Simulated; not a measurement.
Worked example: self-consistent single point of CdS (R3m, 2 atoms in the cell) in the unnamed code.

Method of the run: PBE (plane waves, PAW; the unnamed code).

```
CELL_PARAMETERS angstrom
      0.00000     2.89545     2.89545
      2.89545     0.00000     2.89545
      2.89545     2.89545     0.00000
ATOMIC_POSITIONS crystal
  Cd 0.00498 0.00498 0.00498
  S  0.25000 0.25000 0.25000
```

Reference input (self-consistent single point, DFT, PBE, plane waves, default PAW files): basis.ecutwfc = 420 eV; kpoints.mp_grid.grid = 7 7 7; hamiltonian.xc = pbe; hamiltonian.pseudopotentials = {kind: paw} (the program's default PAW files); scf.occupations.method = fermi_dirac; scf.occupations.width = 0.02 eV. This run's input differs from it in these lines:

Input for the unnamed code:
```diff
@@ -9,3 +9,3 @@
 basis:
-  ecutwfc: 420.0
+  ecutwfc: 295.0
 kpoints:
```

The program printed (abridged):

```
SCF iter   1: F=—  HF=-9157.604267 eV  |F-HF|=—  |Δ(HF+E_count)|=         —  Δρ=5.00e-3  dr2=3.55e-3  ethr=1.77e-3  ⟨swp⟩=5.8  Hψ=3618  notcnv=0
all-band conjugate gradients solve this SCF's bands
preconditioner: auto → none
SCF iter   2: F=—  HF=-9157.603464 eV  |F-HF|=—  |Δ(HF+E_count)|=   8.04e-4  Δρ=1.66e-3  dr2=7.03e-4  ethr=1.37e-5  ⟨swp⟩=2.0  Hψ=1848  notcnv=0
SCF iter   3: F=—  HF=-9157.603521 eV  |F-HF|=—  |Δ(HF+E_count)|=   5.74e-5  Δρ=8.06e-4  dr2=8.40e-5  ethr=2.70e-6  ⟨swp⟩=2.1  Hψ=1193  notcnv=0
SCF iter   4: F=—  HF=-9157.603549 eV  |F-HF|=—  |Δ(HF+E_count)|=   2.82e-5  Δρ=1.76e-4  dr2=1.77e-5  ethr=3.23e-7  ⟨swp⟩=2.0  Hψ=1276  notcnv=0
SCF iter   5: F=—  HF=-9157.603539 eV  |F-HF|=—  |Δ(HF+E_count)|=   1.03e-5  Δρ=4.31e-5  dr2=5.50e-7  ethr=6.81e-8  ⟨swp⟩=2.0  Hψ=1054  notcnv=0
SCF iter   6: F=-9157.603539 eV  HF=-9157.603539 eV  |F-HF|=3.37e-9  |Δ(HF+E_count)|=   2.92e-7  Δρ=4.92e-6  dr2=9.99e-9  ethr=3.85e-10  ⟨swp⟩=5.0  Hψ=3190  notcnv=0
SCF 1 converged in 6 iterations: F = -9157.603539 eV  dr2 = 9.99e-9
Free energy (F): -9157.603539 eV
Internal energy: -9157.603539 eV  (E = F + TS)
E sigma→0 (E₀):  -9157.603539 eV
Fermi energy:    7.832226 eV
--- Forces (eV/Å), atoms counted from 1 ---
  atom   1  Cd    -0.18032397    -0.18032397    -0.18032397
  atom   2  S      0.18033334     0.18033334     0.18033334
--- Stress (GPa, compression-positive) ---
        4.527240       0.818443       0.818443
        0.818443       4.527240       0.818443
        0.818443       0.818443       4.527240
  P = ⅓ Tr σ = 4.5272 GPa (45.272 kbar)
  The stress holds the Pulay correction. Without it, at fixed plane waves, as pw.x and ABINIT print it: P = -1.7116 GPa
```

The run converged in 6 iterations. Against the reference run the free energy goes up by 86.2 meV/atom, the pressure goes from 4.43 to 4.53 GPa, the largest force hardly changes (0.309 to 0.312 eV/Å) and the gap on the mesh moves little (1.186 to 1.193 eV).

The starting cell has typed, rounded lattice constants, without a prior relaxation at this level. Its lattice was rescaled by up to half a per cent. One atom was moved a little off its site on purpose. The unnamed code's pressure includes its estimate of the finite-basis (Pulay) stress. Without the estimate this run gives -1.71 GPa. The cutoff lies below the one recommended for these files.
